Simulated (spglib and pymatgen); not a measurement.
## Sr₃Ta₂ZnO₉: one structure

```yaml
crystal:
  lattice:
    - [5.72531, 0.00000, 0.00000]
    - [-2.86266, 4.95826, 0.00000]
    - [0.00000, 0.00000, 7.07414]
  atoms:
    - { symbol: Sr, position: [0.00000, 0.00000, 0.00000] }
    - { symbol: Sr, position: [0.66667, 0.33333, 0.33781] }
    - { symbol: Sr, position: [0.33333, 0.66667, 0.66219] }
    - { symbol: Ta, position: [0.66667, 0.33333, 0.82350] }
    - { symbol: Ta, position: [0.33333, 0.66667, 0.17650] }
    - { symbol: Zn, position: [0.00000, 0.00000, 0.50000] }
    - { symbol: O, position: [0.50000, 0.00000, 0.00000] }
    - { symbol: O, position: [0.00000, 0.50000, 0.00000] }
    - { symbol: O, position: [0.50000, 0.50000, 0.00000] }
    - { symbol: O, position: [0.83035, 0.66071, 0.67678] }
    - { symbol: O, position: [0.16965, 0.33929, 0.32322] }
    - { symbol: O, position: [0.33929, 0.16964, 0.67678] }
    - { symbol: O, position: [0.66071, 0.83036, 0.32322] }
    - { symbol: O, position: [0.83036, 0.16965, 0.67678] }
    - { symbol: O, position: [0.16964, 0.83035, 0.32322] }
```

Task: Give the reciprocal lattice vectors (with 2π) and the volume of the Brillouin zone.

Result: rows in 1/Å:
```
1.0974  0.6336  0.0000
0.0000  1.2672  0.0000
0.0000  0.0000  0.8882
```

Zone volume 1.235 Å⁻³.

Task: How many irreducible k-points remain of a Γ-centred 9×9×6 mesh, with time reversal?

Result: 62 of 486.

The structure is the DFT-relaxed one (GGA, GGA+U or r2SCAN) of Materials Project entry mp-1103389. Analysis: spglib and pymatgen, 0.01 Å.
